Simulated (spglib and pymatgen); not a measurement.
**Pr(PRh)$_{2}$: a form to analyse**

A powder of Pr(PRh)2 is tetragonal.

Simulated powder pattern, Cu Kα, λ = 1.54184 Å (kinematic, ideal powder, no thermal factors, no anomalous dispersion; the 18 strongest lines at most, above 1 %, up to 2θ = 90°):

```tsv
2θ (°)	I/Imax (%)
23.26	9.3
27.96	10
28.38	10.0
30.30	22
31.74	42
35.41	91
35.75	100
43.38	71
49.01	8.8
52.59	19
57.19	44
58.71	7.2
63.03	23
66.63	22
70.47	15
72.30	7.2
74.42	10
74.63	22
```

What lattice and cell parameters give these lines?

Centring P, a = b = 4.172 Å, c = 9.575 Å, α = β = γ = 90.00°. Lines: 23.26° (101), 27.96° (003), 28.38° (102), 30.30° (110), 31.74° (111), 35.41° (103), 35.75° (112), 43.38° (200), 49.01° (114), 52.59° (105), 57.19° (213), 58.71° (204), 63.03° (220), 66.63° (116), 70.47° (215), 72.30° (311), 74.42° (303), 74.63° (312). The structure behind the pattern has space group P4/nmm, origin choice 1 (No. 129); the lines alone need not fix it.

Structure: Materials Project mp-1079288, relaxed with DFT. Worked out with spglib and pymatgen to 0.01 Å.
